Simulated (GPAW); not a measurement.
**A self-consistent single point of FeSi₂ (P1, 3 atoms in the cell) with GPAW**

Level of theory: LDA (Perdew-Wang 92), GPAW PAW datasets LDA (gpaw-data 1.0.1) (plane waves; GPAW 25.7.0).

The input file:

```python
from ase import Atoms
from ase.units import GPa
from gpaw import GPAW

atoms = Atoms(['Fe', 'Si', 'Si'],
              cell=[[2.679410, 0.000000, 0.000000],
                    [0.000000, 2.679410, 0.000000],
                    [0.000000, 0.000000, 5.104870]],
              positions=[[0.016200, 0.021355, 0.077226],
                         [1.385142, 1.421896, 3.649691],
                         [1.278068, 1.236159, 1.377952]],
              pbc=True)

calc = GPAW(mode={'name': 'pw', 'ecut': 800},
            xc='LDA',
            kpts=(9, 9, 5),
            occupations={'name': 'methfessel-paxton', 'width': 0.1, 'order': 0},
            nbands=-7,
            symmetry={'symmorphic': False, 'tolerance': 0.0005},
            maxiter=150,
            txt='-')

atoms.calc = calc

energy = atoms.get_potential_energy()
print('Energy (eV):', round(energy, 6))
forces = atoms.get_forces()
print('Forces (eV/Ang):')
print(forces.round(5))
stress = atoms.get_stress()
print('Stress (GPa, Voigt):', (stress / GPa).round(4))
```

Log, with long lists cut:

```
Input parameters:
  kpts: [9 9 5]
  maxiter: 150
  mode: {ecut: 800,
         name: pw}
  nbands: -7
  occupations: {name: methfessel-paxton,
                order: 0,
                width: 0.1}
  symmetry: {symmorphic: False,
             tolerance: 0.0005}

species:
  Fe:
    name: Iron
    Z: 26.0
    valence: 8
    core: 18
    charge: 0.0
    file: Fe.LDA.gz

    # Using partial waves for Fe as LCAO basis

  Si:
    name: Silicon
    Z: 14.0
    valence: 4
    core: 10
    charge: 0.0
    file: Si.LDA.gz

    # Using partial waves for Si as LCAO basis

Reference energy: -50275.365737  # eV

Spin-paired calculation

Convergence criteria:
 Maximum [total energy] change in last 3 cyles: 0.0005 eV / valence electron
 Maximum integral of absolute [dens]ity change: 0.0001 electrons / valence electron
 Maximum integral of absolute [eigenst]ate change: 4e-08 eV^2 / valence electron
 Maximum number of scf [iter]ations: 150

Symmetries present (total): 1
Symmetries with fractional translations: 0
405 k-points: 9 x 9 x 5 Monkhorst-Pack grid
203 k-points in the irreducible part of the Brillouin zone
       k-points in crystal coordinates                weights
   0:     0.00000000    0.00000000    0.00000000          1/405
   1:     0.00000000    0.00000000    0.20000000          2/405
   2:     0.00000000    0.00000000    0.40000000          2/405
   [... 7 lines left out ...]
          ...
 202:     0.44444444    0.44444444    0.40000000          2/405

Wave functions: Plane wave expansion
  Cutoff energy: 800.000 eV
  Number of coefficients (min, max): 1863, 1902
  Pulay-stress correction: 0.000000 eV/Ang^3 (de/decut=0.000000)

Occupation numbers: Methfessel-Paxton:
  width: 0.1000  # eV
  order: 0

Eigensolver

Densities:
  Coarse grid: 18*18*35 grid
  Fine grid: 36*36*70 grid
  Total Charge: 0.000000

Density mixing:
  Method: separate
  Backend: pulay
  Linear mixing parameter: 0.05
  old densities: 5
  Damping of long wavelength oscillations: 50

Hamiltonian:
  XC and Coulomb potentials evaluated on a 36*36*70 grid
  External potential:
    NoExternalPotential

Number of atoms: 3
Number of atomic orbitals: 17
Number of bands in calculation: 15
Number of valence electrons: 16
Bands to converge: occupied

Density initialized from atomic densities
  15 bands from LCAO basis set

Atomic positions and initial magnetic moments

Positions:
   0 Fe     0.016200    0.021355    0.077226    ( 0.0000,  0.0000,  0.0000)
   1 Si     1.385142    1.421896    3.649691    ( 0.0000,  0.0000,  0.0000)
   2 Si     1.278068    1.236159    1.377952    ( 0.0000,  0.0000,  0.0000)

Unit cell:
           periodic     x           y           z      points  spacing
  1. axis:    yes    2.679410    0.000000    0.000000    18     0.1489
  2. axis:    yes    0.000000    2.679410    0.000000    18     0.1489
  3. axis:    yes    0.000000    0.000000    5.104870    35     0.1459

  Lengths:   2.679410   2.679410   5.104870
  Angles:   90.000000  90.000000  90.000000

Effective grid spacing dv^(1/3) = 0.1478

     iter     time        total  log10-change:
                         energy   eigst   dens
iter:   1 --:--:--   -24.378963
iter:   2 --:--:--   -23.898826   +0.07  -0.93
iter:   3 --:--:--   -23.677169   -0.53  -0.99
iter:   4 --:--:--   -23.554878   -1.29  -1.08
iter:   5 --:--:--   -23.554793   -1.24  -1.39
iter:   6 --:--:--   -23.604088   -1.94  -1.55
iter:   7 --:--:--   -23.476961   -1.60  -1.61
iter:   8 --:--:--   -23.475304   -2.93  -2.00
iter:   9 --:--:--   -23.475410c  -2.92  -2.15
iter:  10 --:--:--   -23.472693c  -3.12  -2.37
iter:  11 --:--:--   -23.473055c  -3.75  -2.52
iter:  12 --:--:--   -23.472769c  -4.14  -2.53
iter:  13 --:--:--   -23.472759c  -4.32  -2.65
iter:  14 --:--:--   -23.472595c  -4.06  -2.72
iter:  15 --:--:--   -23.472815c  -4.01  -2.85
iter:  16 --:--:--   -23.472444c  -4.02  -2.81
iter:  17 --:--:--   -23.472450c  -5.42  -3.52
iter:  18 --:--:--   -23.472462c  -5.75  -3.66
iter:  19 --:--:--   -23.472458c  -6.07  -3.92
iter:  20 --:--:--   -23.472456c  -6.31  -4.18c
iter:  21 --:--:--   -23.472456c  -6.65  -4.27c
iter:  22 --:--:--   -23.472457c  -6.84  -4.31c
iter:  23 --:--:--   -23.472457c  -6.77  -4.51c
iter:  24 --:--:--   -23.472457c  -7.23  -4.68c
iter:  25 --:--:--   -23.472457c  -7.53c -4.72c

Converged after 25 iterations.

Dipole moment: (-0.256762, -0.337147, -2.151272) |e|*Ang

Energy contributions relative to reference atoms: (reference = -50275.365737)

Kinetic:        +23.232344
Potential:      -16.765688
External:        +0.000000
XC:             -30.014827
Entropy (-ST):   -0.004973
Local:           +0.078201
SIC:             +0.000000
--------------------------
Free energy:    -23.474944
Extrapolated:   -23.472457

Showing only first 2 kpts
 Kpt  Band  Eigenvalues  Occupancy
  0     6      9.21186    2.00000
  0     7     10.10488    2.00000
  0     8     15.18314    0.00000
  0     9     15.22228    0.00000

  1     6      9.17989    2.00000
  1     7     10.10427    2.00000
  1     8     15.28092    0.00000
  1     9     15.45270    0.00000

Fermi level: 10.53213

No gap
No difference between direct/indirect transitions
Energy (eV): -23.472457

Forces in eV/Ang:
  0 Fe   -0.42031   -0.61462   -1.62208
  1 Si   -0.10392   -0.19811    1.50938
  2 Si    0.52449    0.81309    0.11345

Stress tensor:
     0.020327    -0.006980    -0.018827
    -0.006980     0.021634    -0.030044
    -0.018827    -0.030044     0.004326
Stress (GPa, Voigt): [ 3.2567  3.4662  0.6931 -4.8136 -3.0164 -1.1183]
```

The run converged in 25 iterations. GPAW prints stress with tension positive.

The starting cell comes from a database of computed structures (which also holds hypothetical and non-ambient phases and stackings), without a prior relaxation at this level. Its atoms were displaced at random from the sites of space group no. 123. Spin polarisation is off. Forces in this geometry exceed 1 eV/Å.

Cost on one core of a shared machine: roughly 3 min.
